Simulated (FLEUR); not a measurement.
FLEUR run on NbC (Fm-3m, 2 atoms in the cell): self-consistent single point.

Computed with PBE, all-electron FLAPW (FLEUR), scalar-relativistic valence with spin-orbit coupling in second variation in FLEUR.

```xyz
2
Lattice="0.0000 2.2263 2.2263 2.2263 0.0000 2.2263 2.2263 2.2263 0.0000" Properties=species:S:1:pos:R:3 pbc="T T T"
Nb     0.0000     0.0000     0.0000
C      2.2263     2.2263     2.2263
```

Reference input (self-consistent single point, DFT, PBE, all-electron FLAPW (FLEUR), scalar-relativistic valence): Kmax = 4.4 1/bohr; GmaxXC = 15.4 1/bohr; xcFunctional = pbe; jspins = 1; l_soc = F; mode = gauss; fermiSmearingEnergy = 0.00367493 Htr; mesh (inpgen div1-3) = 10 10 10; inpgen gamma flag = true; Gmax = 15.4 1/bohr; numbands = 0; maxIterBroyd = 40. This run's input differs from it in these lines:

```diff
@@ -15,2 +15,3 @@
 &kpt div1=10 div2=10 div3=10 gamma=t /
+&soc 0.0 0.0 /
 &end /
@@ -28,5 +29,5 @@
       <magnetism jspins="1"/>
-      <soc l_soc="F" theta="0.0" phi="0.0" spav="F"/>
+      <soc l_soc="T" theta="0.0" phi="0.0" spav="F"/>
       <expertModes spex="0" secvar="F"/>
-      <geometryOptimization l_f="T" forcealpha="1.0" forcemix="BFGS" epsdisp="0.00001" epsforce="0.00001"/>
+      <geometryOptimization l_f="F" forcealpha="1.0" forcemix="BFGS" epsdisp="0.00001" epsforce="0.00001"/>
       <ldaU l_linMix="F" mixParam="0.05" spinf="1.0"/>
```

Output, abridged:

```
 Iteration:     1   Distance:      32.92225505 me/bohr^3
 Iteration:     2   Distance:      27.86083173 me/bohr^3
 Iteration:     3   Distance:       8.62128271 me/bohr^3
 Iteration:     4   Distance:       9.63696159 me/bohr^3
 Iteration:     5   Distance:       1.94231376 me/bohr^3
   [... 7 lines left out ...]
 Iteration:    13   Distance:       0.00022300 me/bohr^3
 Iteration:    14   Distance:       0.00002602 me/bohr^3
 Iteration:    15   Distance:       0.00001403 me/bohr^3
 Iteration:    16   Distance:       0.00000017 me/bohr^3
 Run finished successfully
 Stop message:
   all done

[file out, last iteration]
             iter=     16
[...]
          total density-effective poten   -6.2687125880E+03
          total charge density-energy d   -1.2452738797E+02
 Updated energy parameters for spin:           1
[...]
 fermi energy and band-weighting factors:

[...]
FERMIE:
          first approx. to ef    (T=0)  :   0.576029 htr   (energy of the highest occ. eigenvalue)
          number of occ. states  (T=0)  :       2459
          first approx. to seigv (T=0)  :  -6.124545 htr
          sum of weights of occ. states :  17.004000
          sum of semicore charge        :   0.000000 e
          fermi energy=   0.57919 har   work function= -15.76049 ev
          number of valence electrons=  34.00000
     band-weighting factor for spin=    1
     k-point=    1
   [... lines left out ...]
     k-point=   50
     k-point=   51
     k-point=   52
     k-point=   53
     k-point=   54
     k-point=   55
     k-point=   56
     k-point=   57
     k-point=   58
     k-point=   59
     k-point=   60
     k-point=   61
     k-point=   62
     k-point=   63
     k-point=   64
     k-point=   65
     k-point=   66
     k-point=   67
     k-point=   68
      0.000 0.000 0.000 0.000 0.000 0.000 0.000 0.000 0.000 0.000 0.000 0.000 0.000 0.
```

The run converged in 16 iterations. 

The starting cell comes from a database of computed structures (which also holds hypothetical and non-ambient phases and stackings), without a prior relaxation at this level. Its lattice was rescaled by a random factor within 2.5 % of one. Values depend on the basis (sphere radii, cutoffs, local orbitals), which need not be converged.

Cost on one core of a shared machine: roughly 80 s.
